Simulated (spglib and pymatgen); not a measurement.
```cif
data_Ni4Si8Y4
_chemical_formula_sum 'Y4 Si8 Ni4'
_space_group_name_H-M_alt 'Cmcm'
_space_group_IT_number 63
_space_group_name_Hall '-C 2c 2'
_cell_length_a 3.99816
_cell_length_b 16.36923
_cell_length_c 3.94192
_cell_angle_alpha 90.000
_cell_angle_beta 90.000
_cell_angle_gamma 90.000
loop_
_atom_site_label
_atom_site_type_symbol
_atom_site_symmetry_multiplicity
_atom_site_Wyckoff_symbol
_atom_site_fract_x
_atom_site_fract_y
_atom_site_fract_z
_atom_site_occupancy
Y1 Y 4 c 0.00000 0.39404 0.25000 1
Si1 Si 4 c 0.00000 0.04060 0.25000 1
Si2 Si 4 c 0.00000 0.25013 0.75000 1
Ni1 Ni 4 c 0.00000 0.17806 0.25000 1
```

Task: List the strongest reflections for Cu Kα radiation (λ = 1.54184 Å).

Result: Simulated powder pattern, Cu Kα, λ = 1.54184 Å (kinematic, ideal powder, no thermal factors, no anomalous dispersion; the 30 strongest lines at most, above 1 %, up to 2θ = 90°):

```tsv
2θ (°)	I/Imax (%)	hkl
10.81	18	(020)
21.72	16	(040)
31.51	34	(041)
32.36	85	(111)
35.44	83	(150)
35.98	100	(131)
40.20	41	(061)
42.42	16	(151)
45.37	42	(200)
46.05	41	(002)
50.24	23	(081)
55.51	25	(190)
56.28	13	(241)
59.42	36	(152)
60.67	7.9	(191)
61.32	4.7	(0 10 1)
62.20	22	(261)
66.63	26	(202)
69.99	16	(281)
71.80	9.4	(1 11 1)
74.91	20	(192)
75.53	6.6	(311)
76.54	6.4	(113)
77.30	8.0	(350)
77.62	11	(331)
78.62	10	(133)
81.27	5.1	(063)
82.50	6.9	(0 14 0)
84.29	4.5	(1 13 1)
88.42	4.5	(083)
```

Coordinates from mp-1206088 of the Materials Project (computed, not measured). Analysis: spglib and pymatgen, 0.01 Å.
